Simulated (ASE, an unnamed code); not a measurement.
Li (bcc), cell Li54, begun in the crystal structure [in the CHGNet run: it stayed crystalline; mean temperature 295 K (target 300 K); density 0.55 g/cm³], 300 K. 6 frames were taken from MD with the machine-learned potential CHGNet 0.3.0 run with ASE and computed both with PBE (unnamed code) and with the machine-learned potential CHGNet 0.3.0.

* **plane-wave cutoff**: 420 eV
* **k-points**: one point, (1/4, 1/4, 1/4)
* **Fermi-Dirac width**: 0.086 eV
* **spin**: not polarised; no spin-orbit coupling

The cell was prepared with CHGNet: settle: 800 steps of 1.5 fs, 300 K, Langevin with a Berendsen-type barostat every 10 steps; hold: 300 steps, 300 K, NVT (Langevin) at the mean cell. The single k-point off the zone centre breaks the cell's symmetry and adds a spurious shear stress. A crystal that survives a few picoseconds in a small periodic cell needn't be the stable phase at this temperature. Nuclei are classical, so zero-point motion is missing. On the run's last frame a denser k-mesh moved the forces by 0.013 eV/Å rms, the static pressure by -0.02 GPa and the free energy by -11 meV/atom, which is about how far such values are converged.

Q: Is the potential accurate for this state? Give its errors.

A: 
The rms force component in DFT is 0.20 eV/Å and the rms force difference, CHGNet less DFT is 0.044 eV/Å. The relative force difference is 22 %, the slope of CHGNet against DFT forces comes out as 0.81 and the rms difference of relative energies is 1.0 meV/atom. The spread of DFT energies over the frames is 3.8 meV/atom and the static pressure, CHGNet less DFT comes out as -0.34 GPa.
Forces are off by 22 % of their rms size. The potential was trained on another code's PBE and PBE+U relaxation paths of database crystals (MPtrj), so part of the difference is that of settings: a denser k-mesh moves the DFT forces of one frame by 0.013 eV/Å rms and its pressure by -0.02 GPa.
